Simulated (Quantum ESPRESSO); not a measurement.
Quadrupole interaction in CaTiO3

```yaml
crystal:
  lattice:
    - [3.80629, -3.84642, 0.00000]
    - [3.80629, 3.84642, 0.00000]
    - [0.00000, 0.00000, 7.68510]
  atoms:
    - { symbol: Ca, position: [0.51440, 0.48560, 0.25000] }
    - { symbol: Ca, position: [0.48560, 0.51440, 0.75000] }
    - { symbol: Ca, position: [0.01092, 0.98908, 0.25000] }
    - { symbol: Ca, position: [0.98908, 0.01092, 0.75000] }
    - { symbol: Ti, position: [0.00000, 0.50000, 0.50000] }
    - { symbol: Ti, position: [0.00000, 0.50000, 0.00000] }
    - { symbol: Ti, position: [0.50000, 0.00000, 0.50000] }
    - { symbol: Ti, position: [0.50000, 0.00000, 0.00000] }
    - { symbol: O, position: [0.94976, 0.46008, 0.25000] }
    - { symbol: O, position: [0.05024, 0.53992, 0.75000] }
    - { symbol: O, position: [0.46008, 0.94976, 0.75000] }
    - { symbol: O, position: [0.53992, 0.05024, 0.25000] }
    - { symbol: O, position: [0.29119, 0.70881, 0.04402] }
    - { symbol: O, position: [0.70881, 0.29119, 0.95598] }
    - { symbol: O, position: [0.70881, 0.29119, 0.54402] }
    - { symbol: O, position: [0.29119, 0.70881, 0.45598] }
    - { symbol: O, position: [0.20575, 0.20575, 0.00000] }
    - { symbol: O, position: [0.79425, 0.79425, 0.00000] }
    - { symbol: O, position: [0.79425, 0.79425, 0.50000] }
    - { symbol: O, position: [0.20575, 0.20575, 0.50000] }
```
The geometry is a computed Materials Project entry, not a measured one. It is CaTiO3 in Cmcm; whether this form has been observed was not checked. Stability against distortions was not tested. The run has no spin polarisation.

Computed: field gradients by the PAW reconstruction of the field gradient on a scalar-relativistic PBE ground state (a modified build of Quantum ESPRESSO, JTH datasets), 22.5 Ha, k-mesh 4×4×3 through Γ.

```
site                       site symmetry  Vzz (a.u.)   η_Q  ∣C_Q∣ (MHz)
-------------------------  -------------  ----------  ----  -----------
Ca1 (atoms 1, 2)                     m2m      -0.426  0.65  4.08 (⁴³Ca)
Ca2 (atoms 3, 4)                     m2m      -0.186  0.90  1.78 (⁴³Ca)
Ti (atoms 5, 6, 7, 8)                 -1      -0.026  0.81  1.88 (⁴⁷Ti)
O1 (atoms 9, 10, 11, 12)               m       0.101  0.91   0.61 (¹⁷O)
O2 (atoms 13, 14, 15, 16)              m      -0.167  0.48   1.00 (¹⁷O)
O3 (atoms 17, 18, 19, 20)              2       0.096  0.26   0.58 (¹⁷O)
```

Quadrupole moments taken as inputs (sizes, barn, from the tables of PySCF and pymatgen): ⁴³Ca 0.0408, ⁴⁷Ti 0.302, ¹⁷O 0.0256.

Convention: |Vzz| is the largest principal value, η_Q = (Vxx − Vyy)/Vzz, |C_Q| = |eQVzz/h|. Cores are frozen. Against all-electron runs on small test molecules, this scheme's |Vzz| missed by −2 to +6 % on O. Ca, Ti had no test against all-electron runs. Where η passes 0.9 the sign of Vzz means little.
